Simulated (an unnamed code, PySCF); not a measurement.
Process, species as SMILES: CO[SiH2]OC + 4 [H][H] (H2) -> 2 C (CH4) + 2 O (H2O) + [SiH4] (SiH4)
Each molecule is optimised on its own at B3LYP-D3(BJ)/def2-TZVP (unnamed code), one conformer each, not searched for the lowest.

Wanted: energy of full hydrogenation (electronic energy difference), in eV. Valence correlation only, unless marked. No spin-orbit coupling. No relativistic terms. CBS(X,Y): correlation extrapolated as X^-3; Hartree-Fock from the larger set. [CCSD(T)-MP2]/basis is that difference in the basis named.

RI-MP2/CBS(cc-pV(T+d)Z,cc-pV(Q+d)Z)+[CCSD(T)-MP2]/cc-pV(T+d)Z (unnamed code) gives -0.93 eV.

### Question
Another calculation gave -1.17 eV. Which level was it?
(A) SVWN5/def2-TZVPD (unnamed code)
(B) HSE06/def2-TZVPD (unnamed code)
(C) M06-2X/def2-TZVPD (PySCF)
(D) TPSSh/def2-TZVPD (PySCF)

### Answer
B, HSE06/def2-TZVPD (unnamed code). The others give -0.92 (SVWN5), -0.51 (M06-2X), -0.70 (TPSSh) eV.
